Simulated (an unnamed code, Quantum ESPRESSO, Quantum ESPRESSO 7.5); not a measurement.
**Tuning the work function of Cu(100)**

Aim: how a monolayer of each of several elements shifts the work function of Cu(100).

Main program and level: Quantum ESPRESSO 7.5; plane-wave DFT, PBEsol, GBRV ultrasoft pseudopotentials (geometry by the unnamed code with PAW datasets; geometry under PBE).

**What experiment says.**

For Cu (clean (100) face), “Anisotropic work function of elemental crystals” (2019, arxiv:1902.07811) quotes earlier work: work function (clean (100) face) 4.73 eV.

This is a report of a sequence of runs, with most program output left out.

**1. The starting structure**

The cell holds 5 atoms: 5 Cu. Its edges and angles: a = 2.553 Å, b = 2.553 Å, c = 23.220 Å, α = 90.0°, β = 90.0°, γ = 90.0°. It derives from Cu. Vacuum lies along c.

This is the clean slab. Each overlayer is one atom a surface cell, set on the hollow site and held there by symmetry.

**2. Relaxation with the unnamed code, clean face**

The geometry comes first, from a plane-wave PAW code, so that the later runs on this slab share one structure.

Input file input.yaml:

```yaml
crystal:
  lattice:
    - [2.5526554801, 0.0, 0.0]
    - [0.0, 2.5526554801, 0.0]
    - [0.0, 0.0, 23.22]
  atoms:
    - { symbol: Cu, position: [0.0, 0.0, 0.3445305771] }
    - { symbol: Cu, position: [0.5, 0.5, 0.4222652885] }
    - { symbol: Cu, position: [0.0, 0.0, 0.5] }
    - { symbol: Cu, position: [0.5, 0.5, 0.5777347115] }
    - { symbol: Cu, position: [0.0, 0.0, 0.6554694229] }
kpoints:
  mp_grid: { grid: [10, 10, 1] }
hamiltonian:
  xc: pbe
scf:
  occupations: { method: fermi_dirac, width: 0.1 }
  convergence: { dr2_threshold: 1.0e-08 }
efield:
  axis: 3
  dipole_correction: true
  ramp_position: 0.97
  ramp_width: 0.04
relax:
  f_tol: 0.01
  constraints: [{ sites: [0, 1, 2] }]
output:
  write_potential: true
  write_density: true
  volumetric_format: npy
```

Launch:

```console
dft run input.yaml --threads 4 --pin off --max-ram 8192MiB --backend cpu --events-out ev --progress --plain --runs-dir out
```

Wall time 19 s (4 threads of Arm Neoverse V1, shared host); peak memory 0.54 GiB.

The steps of the relaxation:

| step | energy less that of the first step (eV) | largest force component (eV/Å) |
| --- | --- | --- |
| 1 | 0.0000 | 0.2219 |
| 2 | -0.0020 | 0.1438 |
| 3 | -0.0035 | 0.0030 |

Forces are held to the 8 operations that the run works with; a distortion that breaks them can't arise in this run.

The atoms that moved most (Å):

| atom | dx | dy | dz | length |
| --- | --- | --- | --- | --- |
| Cu4 | 0.000 | 0.000 | 0.027 | 0.027 |
| Cu5 | 0.000 | 0.000 | -0.009 | 0.009 |

The relaxed structure:

```xyz
5
Lattice="2.5527 0.0000 0.0000 0.0000 2.5527 0.0000 0.0000 0.0000 23.2200" Properties=species:S:1:pos:R:3
Cu    0.0000    0.0000    8.0000
Cu    1.2763    1.2763    9.8050
Cu    0.0000    0.0000   11.6100
Cu    1.2763    1.2763   13.4416
Cu    0.0000    0.0000   15.2114
```

 Held were the atoms numbered 1, 2 and 3; the forces quoted are those on the free ones.

This step gave:

| Property | Result |
| --- | --- |
| free energy | -33124.6756 eV |
| energy at zero smearing | -33124.6470 eV |
| smearing term TS | 0.05719 eV |
| Fermi energy | 3.894 eV |
| symmetry operations | 8 |
| work function of the upper face | 4.450 eV |
| work function of the lower face | 4.464 eV |
| dipole along the normal | 5.17e-4 e·Å |

**3. Ground state, clean face**

Open boundaries by another road: assume_isolated = 'esm' with bc1, the slab centred on z = 0.

Level of this step: plane-wave DFT, PBEsol, GBRV ultrasoft pseudopotentials (Quantum ESPRESSO 7.5).

Input file clean.esm.in:

```
&control
  prefix = 'clean.esm'
  outdir = './out'
  pseudo_dir = './pseudo'
  calculation = 'scf'
  tprnfor = .true.
/
&system
  ibrav = 0
  nat = 5
  ntyp = 1
  ecutwfc = 40
  ecutrho = 200
  occupations = 'smearing'
  smearing = 'mv'
  degauss = 0.02
  assume_isolated = 'esm'
  esm_bc = 'bc1'
/
&electrons
  conv_thr = 1e-07
  mixing_beta = 0.4
  electron_maxstep = 120
  mixing_mode = 'local-TF'
/
ATOMIC_SPECIES
  Cu  63.5460  cu_pbesol_v1.2.uspp.F.UPF
CELL_PARAMETERS angstrom
  2.55265548010000 0.00000000000000 0.00000000000000
  0.00000000000000 2.55265548010000 0.00000000000000
  0.00000000000000 0.00000000000000 23.22000000000000
ATOMIC_POSITIONS crystal
  Cu  0.000000000000 0.000000000000 -0.155283636305
  Cu  0.500000000000 0.500000000000 -0.077548924905
  Cu  0.000000000000 0.000000000000 0.000185786595
  Cu  0.500000000000 0.500000000000 0.079066700796
  Cu  0.000000000000 0.000000000000 0.155283636305
K_POINTS automatic
  10 10 1 0 0 0
```

Launch:

```console
OMP_NUM_THREADS=1 mpirun -n 4 pw.x -nk 4 -in clean.esm.in > clean.esm.out
```

This step gave:

- free energy: -27448.6564 eV
- Fermi energy: -4.558 eV
- vacuum line at the lower end of the cell, over the Fermi level: 4.566 eV
- vacuum line at the upper end of the cell, over the Fermi level: 4.551 eV

Electrostatic potential energy of an electron; zero at the Fermi level. The potential energy, planar mean by z:

| z (Å) | potential energy, planar mean (eV) |
| --- | --- |
| -11.5 | 4.57 |
| -11.0 | 4.57 |
| -10.5 | 4.57 |
| -10.0 | 4.57 |
| -9.5 | 4.57 |
| -9.0 | 4.57 |
| -8.5 | 4.57 |
| -8.0 | 4.57 |
| -7.5 | 4.56 |
| -7.0 | 4.56 |
| -6.5 | 4.55 |
| -6.0 | 4.49 |
| -5.5 | 4.29 |
| -5.0 | 3.57 |
| -4.5 | 0.867 |
| -4.0 | -10.6 |
| -3.5 | -19.4 |
| -3.0 | -4.31 |
| -2.5 | -2.87 |
| -2.0 | -17.5 |
| -1.5 | -14.4 |
| -1.0 | -1.91 |
| -0.5 | -7.17 |
| 0.0 | -20.5 |
| 0.5 | -7.38 |
| 1.0 | -1.56 |
| 1.5 | -13.1 |
| 2.0 | -18.4 |
| 2.5 | -3.56 |
| 3.0 | -4.44 |
| 3.5 | -19.4 |
| 4.0 | -10.7 |
| 4.5 | 0.853 |
| 5.0 | 3.56 |
| 5.5 | 4.28 |
| 6.0 | 4.48 |
| 6.5 | 4.53 |
| 7.0 | 4.55 |
| 7.5 | 4.55 |
| 8.0 | 4.55 |
| 8.5 | 4.55 |
| 9.0 | 4.55 |
| 9.5 | 4.55 |
| 10.0 | 4.55 |
| 10.5 | 4.55 |
| 11.0 | 4.55 |

The vacuum levels are read from the outermost 0.7 Å of the cell on either side.

The run needed 27 iterations to bring the estimated error under 1e-07 Ry; the largest force on any atom, held or free, is 0.42 eV/Å.

Inside the slab this potential holds the local part of the pseudopotentials, which can be repulsive at the nuclei; only its value in the vacuum has a meaning of its own.

**4. Projections on atomic orbitals, clean face**

projwfc.x splits the states by atom and orbital; the spilling says how much the atomic basis misses.

Input file clean.pdos.in:

```
&projwfc
  prefix = 'clean.esm'
  outdir = './out'
  filpdos = 'clean.pdos'
  Emin = -12.558
  Emax = -0.558
  DeltaE = 0.1
  ngauss = 0
  degauss = 0.01
/
```

Launch:

```console
OMP_NUM_THREADS=1 mpirun -n 4 projwfc.x -in clean.pdos.in > clean.pdos.out
```

Numbers from this step:

```
spilling of the projection : 0.0047
```

Projected DOS an atom over height of the atomic layer and energy from the Fermi level. Columns are the atomic layers from the bottom up.

Ten even steps from '_' (0.04 states/eV) to '@' (5.83 states/eV), each cell a mean:
```
__________
__________
__________
__________
__________
__________
--::::::--
@@******@@
##++**==##
**++==++**
==++##++==
::======::
..==--==::
..--::--..
__......__
__________
__________
__________
__________
__________
__________
__________
```
Columns: height of the atomic layer (Å) from -3.61 to 3.61; rows upwards: energy from the Fermi level (eV) from -8.00 to 1.40.

The atomic orbitals miss 0.5 % of the occupied states; for empty states the projections can miss much more.

**5. Relaxation with the unnamed code, Si overlayer**

Level of this step: plane-wave DFT, PBE, unnamed-code PAW (unnamed code).

System of this step: Cu(100), 5 layers, one monolayer of Si on hollow sites. The cell holds 6 atoms: 5 Cu and 1 Si. Cell: a = 2.553 Å, b = 2.553 Å, c = 26.220 Å, α = 90.0°, β = 90.0°, γ = 90.0°. It derives from Cu. Vacuum lies along c.

input.yaml, the sections that differ from step 2:

```yaml
crystal:
  lattice:
    - [2.5526554801, 0.0, 0.0]
    - [0.0, 2.5526554801, 0.0]
    - [0.0, 0.0, 26.22]
  atoms:
    - { symbol: Cu, position: [0.0, 0.0, 0.3165522502] }
    - { symbol: Cu, position: [0.5, 0.5, 0.3853928299] }
    - { symbol: Cu, position: [0.0, 0.0, 0.4542334096] }
    - { symbol: Cu, position: [0.5, 0.5, 0.5230739893] }
    - { symbol: Cu, position: [0.0, 0.0, 0.591914569] }
    - { symbol: Si, position: [0.5, 0.5, 0.6539634607] }
# kpoints, hamiltonian, scf, efield, relax, output: as in step 2
```

Launch:

```console
dft run input.yaml --threads 4 --pin off --max-ram 8192MiB --backend cpu --events-out ev --progress --plain --runs-dir out
```

The job ended after 45 s (4 threads; peak memory 0.58 GiB).

Step by step:

| step | energy less that of the first step (eV) | largest force component (eV/Å) |
| --- | --- | --- |
| 1 | 0.0000 | 1.2393 |
| 2 | -0.0865 | 0.7819 |
| 3 | -0.1532 | 0.0362 |
| 4 | -0.1532 | 0.0253 |
| 5 | -0.1534 | 0.0016 |

Relaxation step 4 was tried and not accepted.

Forces are held to the 8 operations that the run works with; a distortion that breaks them can't arise in this run.

The atoms that moved most (Å):

| atom | dx | dy | dz | length |
| --- | --- | --- | --- | --- |
| Si6 | 0.000 | 0.000 | 0.335 | 0.335 |
| Cu5 | 0.000 | 0.000 | 0.083 | 0.083 |
| Cu4 | 0.000 | 0.000 | 0.022 | 0.022 |

The relaxation lowers the energy by 26 meV an atom. Held were the atoms numbered 1, 2 and 3; the forces quoted are those on the free ones.

Numbers from this step:

* free energy: -33760.5897 eV
* energy at zero smearing: -33760.5438 eV
* smearing term TS: 0.09177 eV
* Fermi energy: 4.092 eV
* work function of the upper face: 4.752 eV
* work function of the lower face: 4.528 eV
* dipole along the normal: -0.008085 e·Å

**6. Self-consistent run, Si overlayer**

Level of this step: plane-wave DFT, PBEsol, GBRV ultrasoft pseudopotentials (Quantum ESPRESSO 7.5).

Input file Si.esm.in:

```
&control
  prefix = 'Si.esm'
  outdir = './out'
  pseudo_dir = './pseudo'
  calculation = 'scf'
  tprnfor = .true.
/
&system
  ibrav = 0
  nat = 6
  ntyp = 2
  ecutwfc = 40
  ecutrho = 200
  occupations = 'smearing'
  smearing = 'mv'
  degauss = 0.02
  assume_isolated = 'esm'
  esm_bc = 'bc1'
/
&electrons
  conv_thr = 1e-07
  mixing_beta = 0.4
  electron_maxstep = 120
  mixing_mode = 'local-TF'
/
ATOMIC_SPECIES
  Cu  63.5460  cu_pbesol_v1.2.uspp.F.UPF
  Si  28.0850  si_pbesol_v1.uspp.F.UPF
CELL_PARAMETERS angstrom
  2.55265548010000 0.00000000000000 0.00000000000000
  0.00000000000000 2.55265548010000 0.00000000000000
  0.00000000000000 0.00000000000000 26.22000000000000
ATOMIC_POSITIONS crystal
  Cu  0.000000000000 0.000000000000 -0.175096426060
  Cu  0.500000000000 0.500000000000 -0.106255846360
  Cu  0.000000000000 0.000000000000 -0.037415266660
  Cu  0.500000000000 0.500000000000 0.032256711161
  Cu  0.000000000000 0.000000000000 0.103429895657
  Si  0.500000000000 0.500000000000 0.175096426060
K_POINTS automatic
  10 10 1 0 0 0
```

Launch:

```console
OMP_NUM_THREADS=1 mpirun -n 4 pw.x -nk 4 -in Si.esm.in > Si.esm.out
```

Numbers from this step:

- free energy: -27578.9917 eV
- Fermi energy: -4.709 eV
- vacuum line at the lower end of the cell, over the Fermi level: 4.617 eV
- vacuum line at the upper end of the cell, over the Fermi level: 4.801 eV

Electrostatic potential energy of an electron; zero at the Fermi level. Table of potential energy, planar mean by z:

| z (Å) | potential energy, planar mean (eV) |
| --- | --- |
| -13.0 | 4.62 |
| -12.5 | 4.62 |
| -12.0 | 4.62 |
| -11.5 | 4.62 |
| -11.0 | 4.62 |
| -10.5 | 4.62 |
| -10.0 | 4.62 |
| -9.5 | 4.62 |
| -9.0 | 4.62 |
| -8.5 | 4.61 |
| -8.0 | 4.61 |
| -7.5 | 4.60 |
| -7.0 | 4.54 |
| -6.5 | 4.35 |
| -6.0 | 3.64 |
| -5.5 | 1.04 |
| -5.0 | -10.0 |
| -4.5 | -19.5 |
| -4.0 | -4.72 |
| -3.5 | -2.57 |
| -3.0 | -17.1 |
| -2.5 | -14.8 |
| -2.0 | -1.95 |
| -1.5 | -6.59 |
| -1.0 | -20.2 |
| -0.5 | -7.83 |
| 0.0 | -1.39 |
| 0.5 | -12.6 |
| 1.0 | -18.5 |
| 1.5 | -3.20 |
| 2.0 | -2.53 |
| 2.5 | -17.3 |
| 3.0 | -15.2 |
| 3.5 | -2.88 |
| 4.0 | -7.60 |
| 4.5 | -16.6 |
| 5.0 | -11.0 |
| 5.5 | -0.351 |
| 6.0 | 3.47 |
| 6.5 | 4.48 |
| 7.0 | 4.72 |
| 7.5 | 4.78 |
| 8.0 | 4.80 |
| 8.5 | 4.80 |
| 9.0 | 4.80 |
| 9.5 | 4.80 |
| 10.0 | 4.80 |
| 10.5 | 4.80 |
| 11.0 | 4.80 |
| 11.5 | 4.80 |
| 12.0 | 4.80 |
| 12.5 | 4.80 |
| 13.0 | 4.80 |

The covered face stands at 4.80 eV against 4.55 eV when clean.

Inside the slab this potential holds the local part of the pseudopotentials, which can be repulsive at the nuclei; only its value in the vacuum has a meaning of its own.

**7. Projections on atomic orbitals, Si overlayer**

Input file Si.pdos.in:

```
&projwfc
  prefix = 'Si.esm'
  outdir = './out'
  filpdos = 'Si.pdos'
  Emin = -12.709
  Emax = -0.709
  DeltaE = 0.1
  ngauss = 0
  degauss = 0.01
/
```

Launch:

```console
OMP_NUM_THREADS=1 mpirun -n 4 projwfc.x -in Si.pdos.in > Si.pdos.out
```

This step gave:

| Quantity | Value |
| --- | --- |
| spilling of the projection | 0.0051 |

Projected DOS an atom over height of the atomic layer and energy from the Fermi level. Columns are the atomic layers from the bottom up.

Values in states/eV, 22 rows by 6 columns, each cell a mean:
```
0.55 0.32 0.32 0.30 0.26 0.35
0.19 0.16 0.17 0.17 0.15 0.22
0.40 0.26 0.26 0.28 0.24 0.37
0.52 0.43 0.42 0.42 0.45 0.61
0.20 0.18 0.27 0.29 0.22 0.24
0.51 0.38 0.38 0.45 0.48 0.55
1.83 1.13 1.00 0.77 0.48 0.40
5.72 3.78 3.92 3.55 1.52 0.51
4.77 3.11 3.31 4.52 1.90 0.52
3.92 2.90 2.85 2.75 2.92 0.33
2.53 3.40 3.85 3.46 4.78 0.33
1.76 2.55 2.58 2.74 3.63 0.41
1.14 2.61 2.15 1.80 2.57 0.27
0.85 2.08 1.65 1.69 2.70 0.47
0.48 1.06 1.10 1.05 1.22 0.36
0.25 0.45 0.47 0.50 0.61 0.23
0.17 0.30 0.33 0.33 0.39 0.27
0.17 0.27 0.23 0.28 0.39 0.36
0.06 0.10 0.09 0.09 0.13 0.16
0.12 0.24 0.24 0.22 0.27 0.37
0.05 0.08 0.08 0.08 0.13 0.18
0.07 0.15 0.16 0.13 0.16 0.27
```
Columns: height of the atomic layer (Å) from -4.59 to 4.59; rows upwards: energy from the Fermi level (eV) from -8.00 to 1.50.

The atomic orbitals miss 0.5 % of the occupied states; for empty states the projections can miss much more.

**8. Geometry from the unnamed code, Ge overlayer**

Level of this step: plane-wave DFT, PBE, unnamed-code PAW (unnamed code).

System of this step: Cu(100), 5 layers, one monolayer of Ge on hollow sites. The cell holds 6 atoms: 5 Cu and 1 Ge. Its edges and angles: a = 2.553 Å, b = 2.553 Å, c = 26.220 Å, α = 90.0°, β = 90.0°, γ = 90.0°. It derives from Cu. Vacuum lies along c.

input.yaml is the input of step 5 with these lines changed:

```diff
@@ -11,3 +11,3 @@
     - { symbol: Cu, position: [0.0, 0.0, 0.591914569] }
-    - { symbol: Si, position: [0.5, 0.5, 0.6539634607] }
+    - { symbol: Ge, position: [0.5, 0.5, 0.6589822654] }
 kpoints:
```

Launch:

```console
dft run input.yaml --threads 4 --pin off --max-ram 8192MiB --backend cpu --events-out ev --progress --plain --runs-dir out
```

It took 46 s on 4 threads; peak memory 0.62 GiB; 2.9 min of CPU time.

The steps of the relaxation:

| step | energy less that of the first step (eV) | largest force component (eV/Å) |
| --- | --- | --- |
| 1 | 0.0000 | 1.3406 |
| 2 | -0.1216 | 0.7030 |
| 3 | -0.1820 | 0.0942 |
| 4 | -0.1821 | 0.0688 |
| 5 | -0.1829 | 0.0020 |

Forces are held to the 8 operations that the run works with; a distortion that breaks them can't arise in this run.

The atoms that moved most (Å):

| atom | dx | dy | dz | length |
| --- | --- | --- | --- | --- |
| Ge6 | 0.000 | 0.000 | 0.365 | 0.365 |
| Cu5 | 0.000 | 0.000 | 0.063 | 0.063 |
| Cu4 | 0.000 | 0.000 | 0.023 | 0.023 |

The relaxation lowers the energy by 30 meV an atom. Held were the atoms numbered 1, 2 and 3; the forces quoted are those on the free ones.

Read from the output:

| Item | Value |
| --- | --- |
| free energy | -37419.7797 eV |
| energy at zero smearing | -37419.7356 eV |
| smearing term TS | 0.08828 eV |
| Fermi energy | 4.656 eV |
| work function of the upper face | 4.256 eV |
| work function of the lower face | 4.514 eV |
| dipole along the normal | 0.009303 e·Å |

**9. Self-consistent run, Ge overlayer**

Level of this step: plane-wave DFT, PBEsol, GBRV ultrasoft pseudopotentials (Quantum ESPRESSO 7.5).

Input file Ge.esm.in:

```
&control
  prefix = 'Ge.esm'
  outdir = './out'
  pseudo_dir = './pseudo'
  calculation = 'scf'
  tprnfor = .true.
/
&system
  ibrav = 0
  nat = 6
  ntyp = 2
  ecutwfc = 40
  ecutrho = 200
  occupations = 'smearing'
  smearing = 'mv'
  degauss = 0.02
  assume_isolated = 'esm'
  esm_bc = 'bc1'
/
&electrons
  conv_thr = 1e-07
  mixing_beta = 0.4
  electron_maxstep = 120
  mixing_mode = 'local-TF'
/
ATOMIC_SPECIES
  Cu  63.5460  cu_pbesol_v1.2.uspp.F.UPF
  Ge  72.6300  ge_pbesol_v1.4.uspp.F.UPF
CELL_PARAMETERS angstrom
  2.55265548010000 0.00000000000000 0.00000000000000
  0.00000000000000 2.55265548010000 0.00000000000000
  0.00000000000000 0.00000000000000 26.22000000000000
ATOMIC_POSITIONS crystal
  Cu  0.000000000000 0.000000000000 -0.178168209206
  Cu  0.500000000000 0.500000000000 -0.109327629506
  Cu  0.000000000000 0.000000000000 -0.040487049806
  Cu  0.500000000000 0.500000000000 0.029231876315
  Cu  0.000000000000 0.000000000000 0.099600244323
  Ge  0.500000000000 0.500000000000 0.178168209206
K_POINTS automatic
  10 10 1 0 0 0
```

Launch:

```console
OMP_NUM_THREADS=1 mpirun -n 4 pw.x -nk 4 -in Ge.esm.in > Ge.esm.out
```

Numbers from this step:

- free energy: -30349.5426 eV
- Fermi energy: -4.472 eV
- vacuum line at the lower end of the cell, over the Fermi level: 4.629 eV
- vacuum line at the upper end of the cell, over the Fermi level: 4.315 eV

The potential energy, planar mean oscillates, so the rows of the table below give means over windows of 1.8 Å about each position, cut where the curve ends. Its maxima inside the range that stand out by 2 % of the span (Å: eV): -3.7: -1.46, -2.0: -1.49, -0.1: -1.29, 1.6: -1.24, 3.6: -1.45. Its minima: -4.7: -20.3, -2.9: -20.4, -1.1: -20.5, 0.8: -20.3, 2.6: -20.6, 4.7: -14.8.

Electrostatic potential energy of an electron; zero at the Fermi level. The potential energy, planar mean by z; means over each step:

| z (Å) | potential energy, planar mean (eV) |
| --- | --- |
| -12.15 | 4.63 |
| -10.35 | 4.63 |
| -8.55 | 4.62 |
| -6.75 | 4.25 |
| -4.95 | -8.82 |
| -3.15 | -9.95 |
| -1.35 | -9.92 |
| 0.45 | -9.82 |
| 2.25 | -9.94 |
| 4.05 | -8.18 |
| 5.85 | -0.814 |
| 7.65 | 4.27 |
| 9.45 | 4.31 |
| 11.25 | 4.31 |
| 13.05 | 4.31 |

The covered face stands at 4.31 eV against 4.55 eV when clean.

Inside the slab this potential holds the local part of the pseudopotentials, which can be repulsive at the nuclei; only its value in the vacuum has a meaning of its own.

**10. Projected density of states, Ge overlayer**

Input file Ge.pdos.in:

```
&projwfc
  prefix = 'Ge.esm'
  outdir = './out'
  filpdos = 'Ge.pdos'
  Emin = -12.472
  Emax = -0.472
  DeltaE = 0.1
  ngauss = 0
  degauss = 0.01
/
```

Launch:

```console
OMP_NUM_THREADS=1 mpirun -n 4 projwfc.x -in Ge.pdos.in > Ge.pdos.out
```

Numbers from this step:

```
spilling of the projection : 0.0044
```

Projected DOS an atom over height of the atomic layer and energy from the Fermi level. Columns are the atomic layers from the bottom up.

Ten even steps from '_' (0.05 states/eV) to '@' (5.70 states/eV), each cell a mean:
```
____________
____________
____________
____________
____________
____________
--......____
@@******--__
%%++++##==__
**++==++##__
==++******__
--======**__
..==----==__
..--::----__
__........__
____________
____________
____________
____________
____________
____________
____________
```
Columns: height of the atomic layer (Å) from -4.67 to 4.67 (not evenly spaced); rows upwards: energy from the Fermi level (eV) from -8.00 to 1.50.

The atomic orbitals miss 0.4 % of the occupied states; for empty states the projections can miss much more.

[end of part 1 of 2]

[Logs are printed without paths, hosts, clocks, repeated set-up lines and the standing remarks that a program may print on its own settings, such as how far it seeks lower states.]

[Hosts, paths, dates, database ids (printed as entryN), source tags and the programs' standing remarks are cut or masked in the printed files.]

[Maps of the electrostatic potential energy from the unnamed code leave out the sawtooth potential of an applied field or a dipole correction, so their vacuum need not be flat; planar profiles and work functions include it.]
